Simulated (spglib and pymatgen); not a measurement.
Space group P2₁/m (No. 11); a = 11.122 Å, b = 4.020 Å, c = 11.390 Å, α = 90.00°, β = 108.77°, γ = 90.00°

```
atom  site  symmetry       x       y       z
----  ----  --------  ------  ------  ------
La      2e         m  0.0507  0.7500  0.6949
Y       2e         m  0.5560  0.2500  0.1668
Y       2e         m  0.3206  0.2500  0.4986
Y       2e         m  0.1614  0.7500  0.0878
S       2e         m  0.5221  0.2500  0.3888
S       2e         m  0.0822  0.2500  0.9075
S       2e         m  0.3935  0.7500  0.0569
S       2e         m  0.2687  0.2500  0.7294
S       2e         m  0.1196  0.7500  0.4630
S       2e         m  0.1968  0.2500  0.2488
```

### Question
Generate every atomic position in the conventional cell.

### Answer
20 atoms, in fractional coordinates:

| atom | x | y | z |
|---|---|---|---|
| La | 0.0507 | 0.7500 | 0.6949 |
| La | 0.9493 | 0.2500 | 0.3051 |
| Y | 0.4440 | 0.7500 | 0.8332 |
| Y | 0.5560 | 0.2500 | 0.1668 |
| Y | 0.3206 | 0.2500 | 0.4986 |
| Y | 0.6794 | 0.7500 | 0.5014 |
| Y | 0.1614 | 0.7500 | 0.0878 |
| Y | 0.8386 | 0.2500 | 0.9122 |
| S | 0.4779 | 0.7500 | 0.6112 |
| S | 0.5221 | 0.2500 | 0.3888 |
| S | 0.0822 | 0.2500 | 0.9075 |
| S | 0.9178 | 0.7500 | 0.0925 |
| S | 0.3935 | 0.7500 | 0.0569 |
| S | 0.6065 | 0.2500 | 0.9431 |
| S | 0.2687 | 0.2500 | 0.7294 |
| S | 0.7313 | 0.7500 | 0.2706 |
| S | 0.1196 | 0.7500 | 0.4630 |
| S | 0.8804 | 0.2500 | 0.5370 |
| S | 0.1968 | 0.2500 | 0.2488 |
| S | 0.8032 | 0.7500 | 0.7512 |

Coordinates from mp-1211293 of the Materials Project (computed, not measured). (spglib and pymatgen; tolerance 0.01 Å.)
